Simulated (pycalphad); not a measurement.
All values are pycalphad results on the COST 507 light-alloy database (1999) (1 atm), not direct measurements. No gas phase is included, though pure Zn would boil below 1450 K. The data set is of 1999 and partly superseded. Diffusion is slow at the low end, where real alloys seldom reach equilibrium.

Zn-13Cu (at.%): equilibrium cooling sequence

```tsv
T (K)	phases above	phases below
890.9	liquid	bcc + liquid
873.4	bcc + liquid	hcp + liquid
705.2	hcp + liquid	hcp
629.2	hcp	hcp + hcp (Zn)
```

Changes were sought between steps of 50 K, so a narrower field can be missed.

In Cu-Zn the hcp model also describes the ε phase near CuZn₄.
